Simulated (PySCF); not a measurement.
Gas-phase reaction: H₂Se + O₂ → SeO₂ + H₂

Computed with PySCF and rigid-rotor harmonic-oscillator thermochemistry at 1 bar. † marks an energy on the PBE0/def2-TZVP geometry and frequencies; other levels use their own. MP2 and CCSD(T) freeze the core. 6-31G* has spherical d functions here. Open shells (unrestricted): O₂ (multiplicity 3); the rest are closed-shell singlets. B3LYP is the form with VWN-RPA correlation. Se: all electrons, no relativistic terms. MP2 isn't extrapolated to the basis-set limit; its ΔH°(298 K) is -85.2 kJ in def2-SVP and -175.1 kJ in def2-TZVPP. CCSD(T) isn't extrapolated to the basis-set limit; its ΔH°(298 K) is -39.9 kJ in def2-SVP and -121.4 kJ in def2-TZVPP. The harmonic model lacks anharmonicity and excited electronic states, which grow with temperature; levels with a mode under 35 cm⁻¹ are left out. Warning, large T1 diagnostic: SeO₂ (CCSD(T)/def2-SVP†).

ΔH° and ΔS° at 298 K: B3LYP/6-31G* -58 kJ, -31 J/K; BLYP/def2-TZVP† -136 kJ, -32 J/K; CCSD(T)/def2-SVP† -40 kJ, -32 J/K; M06-2X/def2-TZVP† -89 kJ, -32 J/K; MP2/def2-SVP† -85 kJ, -32 J/K; MP2/def2-TZVPP† -175 kJ, -32 J/K.

Task: With the heat capacities included, give log10 K (1 bar) at 600, 800, 1200, 1400, 2500 K from B3LYP/6-31G*, BLYP/def2-TZVP†, CCSD(T)/def2-SVP†, M06-2X/def2-TZVP†, MP2/def2-SVP†, MP2/def2-TZVPP†.

Result: 
```csv
T (K),B3LYP/6-31G*,BLYP/def2-TZVP†,CCSD(T)/def2-SVP†,M06-2X/def2-TZVP†,MP2/def2-SVP†,MP2/def2-TZVPP†
600,3.5,10.3,1.9,6.2,5.9,13.7
800,2.4,7.4,1.1,4.3,4.1,10.0
1200,1.2,4.5,0.4,2.5,2.3,6.3
1400,0.9,3.7,0.2,2.0,1.9,5.2
2500,0.0,1.6,-0.4,0.6,0.6,2.4
```
